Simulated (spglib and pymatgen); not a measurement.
```cif
data_Co4Ho4Ni4
_chemical_formula_sum 'Ho4 Co4 Ni4'
_space_group_name_H-M_alt 'Imma'
_space_group_IT_number 74
_space_group_name_Hall '-I 2b 2'
_cell_length_a 4.82088
_cell_length_b 5.06467
_cell_length_c 7.32896
_cell_angle_alpha 90.000
_cell_angle_beta 90.000
_cell_angle_gamma 90.000
loop_
_atom_site_label
_atom_site_type_symbol
_atom_site_symmetry_multiplicity
_atom_site_Wyckoff_symbol
_atom_site_fract_x
_atom_site_fract_y
_atom_site_fract_z
_atom_site_occupancy
Ho1 Ho 4 e 0.00000 0.25000 0.12084 1
Co1 Co 4 d 0.25000 0.25000 0.75000 1
Ni1 Ni 4 b 0.00000 0.00000 0.50000 1
```

### Question
Describe the stacking of atomic layers parallel to (100) and the surface mesh of an ideal cut.

### Answer
Surface mesh 5.065 Å × 7.329 Å, angle 90.0°, area 37.12 Å². The stacking repeats (up to a lateral shift) every 2.410 Å. Layers (atoms within 0.1 Å grouped), per mesh:

```tsv
layer	height (Å)	atoms	gap to next (Å)
1	0.00	Co2	1.21
2	1.21	Ho2 Ni2	1.21
```

Coordinates from mp-1223910 of the Materials Project (computed, not measured). Worked out with spglib and pymatgen to 0.01 Å.
